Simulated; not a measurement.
Input for the program: R-B3LYP-D3(BJ)/def2-TZVP on C5H12 (SMILES CCC(C)C).

Input for the program:
```yaml
crystal:
  periodic: [false, false, false]
  atoms:
    - {symbol: C, position_ang: [2.02378720, 0.48930315, 0.21462737]}
    - {symbol: C, position_ang: [0.84528546, -0.25769850, -0.39912753]}
    - {symbol: C, position_ang: [-0.40075372, -0.27719719, 0.49349044]}
    - {symbol: C, position_ang: [-1.02229475, 1.11098650, 0.62748491]}
    - {symbol: C, position_ang: [-1.43174950, -1.25296481, -0.07198604]}
    - {symbol: H, position_ang: [2.89691863, 0.40756939, -0.42925599]}
    - {symbol: H, position_ang: [1.79789821, 1.54497478, 0.34264776]}
    - {symbol: H, position_ang: [2.27554121, 0.07052932, 1.18706040]}
    - {symbol: H, position_ang: [1.14980217, -1.28950046, -0.59184859]}
    - {symbol: H, position_ang: [0.58896791, 0.19449749, -1.36013951]}
    - {symbol: H, position_ang: [-0.10506768, -0.62457511, 1.49030503]}
    - {symbol: H, position_ang: [-0.32715951, 1.81078948, 1.08288623]}
    - {symbol: H, position_ang: [-1.30669420, 1.49308094, -0.35078136]}
    - {symbol: H, position_ang: [-1.91334069, 1.06748082, 1.24995576]}
    - {symbol: H, position_ang: [-1.73229587, -0.94704983, -1.07217508]}
    - {symbol: H, position_ang: [-1.02072708, -2.25848509, -0.13056216]}
    - {symbol: H, position_ang: [-2.31811778, -1.28174089, 0.55813454]}
basis:
  gaussian:
    orbitals: def2-TZVP
hamiltonian:
  xc: b3lyp
  dispersion: d3bj
relax: {f_tol: 0.003, max_steps: 120}
scf: {lower_state_search: off}
```

It printed:

```
WARN dft: RAYON_NUM_THREADS=2 ignored (pool sized by the plan → 2); use --threads N
Functional definition: B3LYP
these checks for a lower state are left out or cut short: stability, starts, cluster_reference, orbital_swaps, neighbouring_geometries, increment
integrals: 0.15 GiB planned
1428 factors; their error is unknown
mean field: 1.43 GiB planned
mean field evaluation 1: about -5367.2380 eV, gradient 8.3e1 eV
mean field evaluation 2: about -5353.1572 eV, gradient 1.1e2 eV
mean field evaluation 4: about -5383.6607 eV, gradient 6.2e0 eV
mean field evaluation 8: about -5383.7380 eV, gradient 4.2e-2 eV
mean field evaluation 16: about -5383.6944 eV, gradient 5.9e-4 eV
mean field -5383.69441807 eV, -197.8471206650 hartree, gradient 2.8e-6 eV, S^2 0.000000; 0 other end points of the search recorded, 0 dependent functions left out
the calculation of the forces begins
reference -5383.69472855 eV, -197.8471320749 hartree; 21, 21 occupied and 206, 206 virtual orbitals, 1428 factors
relax step   1: F+E_penalty+E_count = -5384.26666896 eV  Δ(F+E_penalty+E_count) = +0.000e0 eV  max|allowed force component| = 3.380e-1 eV/Å  Δτ_max = 0.0000 Å  (18 SCF iters, accepted)
these checks for a lower state are left out or cut short: stability, starts, cluster_reference, orbital_swaps, neighbouring_geometries, increment
integrals: 0.15 GiB planned
1428 factors; their error is unknown
mean field: 1.43 GiB planned
mean field -5383.71106472 eV, -197.8477324179 hartree, gradient 3.3e-6 eV, S^2 0.000000; 0 other end points of the search recorded, 0 dependent functions left out
the calculation of the forces begins
reference -5383.71137646 eV, -197.8477438742 hartree; 21, 21 occupied and 206, 206 virtual orbitals, 1428 factors
relax step   2: F+E_penalty+E_count = -5384.27938088 eV  Δ(F+E_penalty+E_count) = -1.271e-2 eV  max|allowed force component| = 1.101e-1 eV/Å  Δτ_max = 0.0314 Å  (18 SCF iters, accepted)
these checks for a lower state are left out or cut short: stability, starts, cluster_reference, orbital_swaps, neighbouring_geometries, increment
integrals: 0.15 GiB planned
1428 factors; their error is unknown
mean field: 1.43 GiB planned
mean field evaluation 32: about -5383.7117 eV, gradient 6.7e-1 eV
mean field -5383.71243782 eV, -197.8477828786 hartree, gradient 3.3e-6 eV, S^2 0.000000; 0 other end points of the search recorded, 0 dependent functions left out
the calculation of the forces begins
reference -5383.71274992 eV, -197.8477943481 hartree; 21, 21 occupied and 206, 206 virtual orbitals, 1428 factors
relax step   3: F+E_penalty+E_count = -5384.28092752 eV  Δ(F+E_penalty+E_count) = -1.547e-3 eV  max|allowed force component| = 3.169e-2 eV/Å  Δτ_max = 0.0177 Å  (19 SCF iters, accepted)
these checks for a lower state are left out or cut short: stability, starts, cluster_reference, orbital_swaps, neighbouring_geometries, increment
integrals: 0.15 GiB planned
1428 factors; their error is unknown
mean field: 1.43 GiB planned
mean field -5383.71241852 eV, -197.8477821694 hartree, gradient 3.4e-6 eV, S^2 0.000000; 0 other end points of the search recorded, 0 dependent functions left out
the calculation of the forces begins
reference -5383.71273057 eV, -197.8477936370 hartree; 21, 21 occupied and 206, 206 virtual orbitals, 1428 factors
relax step   4: F+E_penalty+E_count = -5384.28125004 eV  Δ(F+E_penalty+E_count) = -3.225e-4 eV  max|allowed force component| = 3.558e-2 eV/Å  Δτ_max = 0.0255 Å  (19 SCF iters, accepted)
these checks for a lower state are left out or cut short: stability, starts, cluster_reference, orbital_swaps, neighbouring_geometries, increment
integrals: 0.15 GiB planned
1428 factors; their error is unknown
mean field: 1.42 GiB planned
mean field -5383.71261534 eV, -197.8477894022 hartree, gradient 3.5e-6 eV, S^2 0.000000; 0 other end points of the search recorded, 0 dependent functions left out
the calculation of the forces begins
reference -5383.71292751 eV, -197.8478008741 hartree; 21, 21 occupied and 206, 206 virtual orbitals, 1428 factors
relax step   5: F+E_penalty+E_count = -5384.28159475 eV  Δ(F+E_penalty+E_count) = -3.447e-4 eV  max|allowed force component| = 3.499e-3 eV/Å  Δτ_max = 0.0183 Å  (19 SCF iters, accepted)
these checks for a lower state are left out or cut short: stability, starts, cluster_reference, orbital_swaps, neighbouring_geometries, increment
integrals: 0.15 GiB planned
1428 factors; their error is unknown
mean field: 1.43 GiB planned
mean field -5383.71237939 eV, -197.8477807314 hartree, gradient 3.6e-6 eV, S^2 0.000000; 0 other end points of the search recorded, 0 dependent functions left out
the calculation of the forces begins
reference -5383.71269158 eV, -197.8477922041 hartree; 21, 21 occupied and 206, 206 virtual orbitals, 1428 factors
relax step   6: F+E_penalty+E_count = -5384.28171568 eV  Δ(F+E_penalty+E_count) = -1.209e-4 eV  max|allowed force component| = 8.892e-3 eV/Å  Δτ_max = 0.0330 Å  (18 SCF iters, accepted)
these checks for a lower state are left out or cut short: stability, starts, cluster_reference, orbital_swaps, neighbouring_geometries, increment
integrals: 0.15 GiB planned
1428 factors; their error is unknown
mean field: 1.43 GiB planned
mean field evaluation 64: about -5383.7125 eV, gradient 3.6e-6 eV
mean field -5383.71248680 eV, -197.8477846787 hartree, gradient 3.6e-6 eV, S^2 0.000000; 0 other end points of the search recorded, 0 dependent functions left out
the calculation of the forces begins
reference -5383.71279900 eV, -197.8477961516 hartree; 21, 21 occupied and 206, 206 virtual orbitals, 1428 factors
relax step   7: F+E_penalty+E_count = -5384.28172230 eV  Δ(F+E_penalty+E_count) = -6.623e-6 eV  max|allowed force component| = 4.331e-3 eV/Å  Δτ_max = 0.0033 Å  (19 SCF iters, accepted)
these checks for a lower state are left out or cut short: stability, starts, cluster_reference, orbital_swaps, neighbouring_geometries, increment
integrals: 0.15 GiB planned
1428 factors; their error is unknown
mean field: 1.42 GiB planned
mean field -5383.71246736 eV, -197.8477839642 hartree, gradient 3.6e-6 eV, S^2 0.000000; 0 other end points of the search recorded, 0 dependent functions left out
the calculation of the forces begins
reference -5383.71277954 eV, -197.8477954366 hartree; 21, 21 occupied and 206, 206 virtual orbitals, 1428 factors
relax step   8: F+E_penalty+E_count = -5384.28172529 eV  Δ(F+E_penalty+E_count) = -2.986e-6 eV  max|allowed force component| = 9.857e-4 eV/Å  Δτ_max = 0.0015 Å  (19 SCF iters, accepted)
Total energy: -5384.28203747 eV, -197.8687152794 hartree
Atom 0 at     2.020800     0.517921     0.195868 Å, force    -0.000432    -0.000538    -0.000316 eV/Å
Atom 1 at     0.856550    -0.284808    -0.379013 Å, force     0.000459     0.000059     0.000557 eV/Å
Atom 2 at    -0.409186    -0.291543     0.487705 Å, force     0.000522    -0.000094    -0.000332 eV/Å
Atom 3 at    -1.004206     1.107269     0.656086 Å, force    -0.000213    -0.000662    -0.000113 eV/Å
Atom 4 at    -1.449461    -1.251014    -0.090862 Å, force    -0.000355     0.000557     0.000431 eV/Å
Atom 5 at     2.910494     0.418948    -0.428665 Å, force     0.000375    -0.000130    -0.000349 eV/Å
Atom 6 at     1.787394     1.581338     0.265488 Å, force    -0.000101     0.000986    -0.000036 eV/Å
Atom 7 at     2.279245     0.168637     1.198860 Å, force     0.000342    -0.000223     0.000857 eV/Å
Atom 8 at     1.178108    -1.320119    -0.528936 Å, force     0.000052    -0.000329    -0.000028 eV/Å
Atom 9 at     0.599617     0.099953    -1.372686 Å, force    -0.000406     0.000126    -0.000440 eV/Å
Atom 10 at    -0.126177    -0.659900     1.481759 Å, force     0.000233    -0.000015     0.000154 eV/Å
Atom 11 at    -0.308232     1.793362     1.139840 Å, force    -0.000049    -0.000111     0.000064 eV/Å
Atom 12 at    -1.270707     1.530831    -0.316808 Å, force    -0.000028     0.000190    -0.000230 eV/Å
Atom 13 at    -1.911272     1.074689     1.263091 Å, force    -0.000288     0.000041     0.000160 eV/Å
Atom 14 at    -1.762988    -0.925632    -1.086925 Å, force    -0.000222     0.000113    -0.000477 eV/Å
Atom 15 at    -1.049227    -2.262999    -0.182474 Å, force     0.000138     0.000088     0.000135 eV/Å
Atom 16 at    -2.340752    -1.296932     0.538387 Å, force    -0.000028    -0.000059    -0.000038 eV/Å
Dipole moment:     0.011674    -0.012804     0.011292 e Å
Checks for a lower state left out: stability, starts, cluster_reference, orbital_swaps, neighbouring_geometries, increment
```

Self-consistency was reached.

Cost: roughly 30 core-seconds.
